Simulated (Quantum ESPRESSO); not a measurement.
## Converging the k-point mesh: MgF2 (Cmm2, 6 atoms in the cell)

```
MgF2
1.0
    4.59690     0.00000     0.00000
    0.00000     4.59690     0.00000
    0.00000     0.00000     3.03475
Mg F
2 4
Direct
  0.00000   0.00000   0.01648
  0.50000   0.50000   0.50000
  0.30300   0.30300   0.00000
  0.80300   0.19700   0.50000
  0.19700   0.80300   0.50000
  0.69700   0.69700   0.00000
```

Level of theory: PBE, SSSP 1.1.2 efficiency (PBE) pseudopotentials (plane waves; Quantum ESPRESSO).

Base settings: ecutwfc = 40 Ry; ecutrho = 320 Ry; occupations = smearing; smearing = fd; degauss = 0.0036749 Ry; potentials = {Mg: Mg.pbe-n-kjpaw_psl.0.3.0.UPF, F: f_pbe_v1.4.uspp.F.UPF}; K_POINTS = automatic 3 3 4 0 0 0; conv_thr = 1e-10 Ry.

The second cell is the first with its lattice scaled by 0.98.

Only quantities that move along the ladder and can be compared are tabulated.

The count of work is k-points × plane waves × bands × iterations; it is no time. 

The starting cell has typed, rounded lattice constants, without a prior relaxation at this level. Its lattice was rescaled by up to half a per cent. One atom was moved a little off its site on purpose. In the base run, with a pressure of about 6 GPa the cell is away from its equilibrium volume at this level.

```csv
K_POINTS,free energy less the last step's (meV/atom),energy of the compressed cell less the first (meV/atom),pressure (GPa),largest difference of a force vector from the last step's (eV/Å),count of work / last
automatic 1 1 2 0 0 0,30.68,39.22,5.53,0.043,0.0023
automatic 2 2 2 0 0 0,19.68,42.61,6.32,0.016,0.0075
automatic 2 2 3 0 0 0,1.50,41.26,5.97,0.003,0.0068
automatic 3 3 4 0 0 0,0.13,41.10,5.94,0.000,0.014
automatic 3 3 5 0 0 0,0.06,41.07,5.95,0.000,0.014
automatic 4 4 5 0 0 0,0.01,41.10,5.95,0.000,0.024
automatic 4 4 6 0 0 0,0.00,41.10,5.95,0.000,0.032
automatic 5 5 7 0 0 0,0.00,41.10,5.95,0.000,0.041
automatic 5 5 8 0 0 0,0.00,41.12,5.95,0.000,0.051
automatic 6 6 8 0 0 0,0.00,41.10,5.95,0.000,0.074
automatic 6 6 9 0 0 0,0.00,41.12,5.95,0.000,0.074
automatic 7 7 10 0 0 0,0.00,41.12,5.95,0.000,0.11
automatic 8 8 11 0 0 0,0.00,41.11,5.95,0.000,0.14
automatic 9 9 13 0 0 0,0.00,41.11,5.95,0.000,0.20
automatic 9 9 14 0 0 0,0.00,41.11,5.95,0.000,0.23
automatic 10 10 16 0 0 0,0.00,41.11,5.95,0.000,0.29
automatic 12 12 17 0 0 0,0.00,41.11,5.95,0.000,0.44
automatic 13 13 19 0 0 0,0.00,41.11,5.95,0.000,0.56
automatic 14 14 21 0 0 0,0.00,41.11,5.95,0.000,0.71
automatic 16 16 23 0 0 0,0.00,41.11,5.95,0.000,1.0
```

Coarsest K_POINTS that holds the forces within 0.01 eV/Å of the last step, with all finer ones: automatic 2 2 3 0 0 0, at 0.0068 of the last step's count of work; the step before is off by 0.016 eV/Å.

Coarsest K_POINTS that holds the pressure within 0.1 GPa of the last step, with all finer ones: automatic 2 2 3 0 0 0, at 0.0068 of the last step's count of work; the step before is off by 0.37 GPa.

Coarsest K_POINTS that holds the free energy within 5 meV/atom of the last step, with all finer ones: automatic 2 2 3 0 0 0, at 0.0068 of the last step's count of work; the step before is off by 20 meV/atom.

The energy difference between the two cells stays within 1 meV/atom of the last step's from automatic 2 2 3 0 0 0 on, the total only from automatic 3 3 4 0 0 0 on: much of the error is common to both cells and cancels.
